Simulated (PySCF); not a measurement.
Gas-phase reaction: 2 PH2 + 6 PO2 = 4 HPO3 + P4

Computed with PySCF and rigid-rotor harmonic-oscillator thermochemistry at 1 bar. † marks an energy on the PBE0/def2-TZVP geometry and frequencies; other levels use their own. CCSD(T) freezes the core. 6-31G* has spherical d functions here. Open shells (unrestricted): PH2 (multiplicity 2), PO2 (multiplicity 2); the rest are closed-shell singlets. PH2, HPO3: computed as isolated molecules; such fragments, hydroxides, amides, oligomers or adducts are transient or little studied in the gas. CCSD(T) isn't extrapolated to the basis-set limit.

M06-2X/def2-TZVP† gives ΔH°(298 K) = -1358 kJ.

Q: What do PBE/def2-SVP, HF/6-31G*, CCSD(T)/def2-SVP† give?

A: PBE/def2-SVP: -1111 kJ; HF/6-31G*: -977 kJ; CCSD(T)/def2-SVP†: -1099 kJ. For scale, ΔH°(298 K) is -1358 kJ at this level, -1273 kJ at ωB97M-V/def2-TZVP†, and runs from -1398 to -943 kJ over the 20 levels computed.
